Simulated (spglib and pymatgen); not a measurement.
ErSiRu: a form to analyse

Space group Pnma (No. 62); a = 6.9211 Å, b = 4.2930 Å, c = 7.0319 Å, α = 90.00°, β = 90.00°, γ = 90.00°

| atom | site | symmetry | x | y | z |
|---|---|---|---|---|---|
| Er | 4c | .m. | 0.0140 | 0.7500 | 0.1874 |
| Si | 4c | .m. | 0.3037 | 0.2500 | 0.1069 |
| Ru | 4c | .m. | 0.1533 | 0.2500 | 0.4337 |

Problem. List the spots of the zero-order Laue zone for the beam along [1 -1 0].

Solution. one of each Friedel pair, out to 0.69 1/Å (kinematic intensities, thin crystal, no double diffraction; above 0.5 % of the strongest):

| hkl | g (1/Å) | d (Å) | I (%) |
|---|---|---|---|
| 111 | 0.309 | 3.238 | 11 |
| 1 1 -1 | 0.309 | 3.238 | 11 |
| 112 | 0.395 | 2.532 | 100 |
| 1 1 -2 | 0.395 | 2.532 | 100 |
| 113 | 0.507 | 1.972 | 3.7 |
| 1 1 -3 | 0.507 | 1.972 | 3.7 |
| 220 | 0.548 | 1.824 | 8.1 |
| 221 | 0.566 | 1.766 | 4.6 |
| 2 2 -1 | 0.566 | 1.766 | 4.6 |
| 004 | 0.569 | 1.758 | 5.9 |
| 222 | 0.618 | 1.619 | 31 |
| 2 2 -2 | 0.618 | 1.619 | 31 |
| 114 | 0.631 | 1.584 | 8.5 |
| 1 1 -4 | 0.631 | 1.584 | 8.5 |
| 223 | 0.695 | 1.440 | 6.0 |
| 2 2 -3 | 0.695 | 1.440 | 6.0 |

Coordinates from mp-22247 of the Materials Project (computed, not measured). (spglib and pymatgen; tolerance 0.01 Å.)
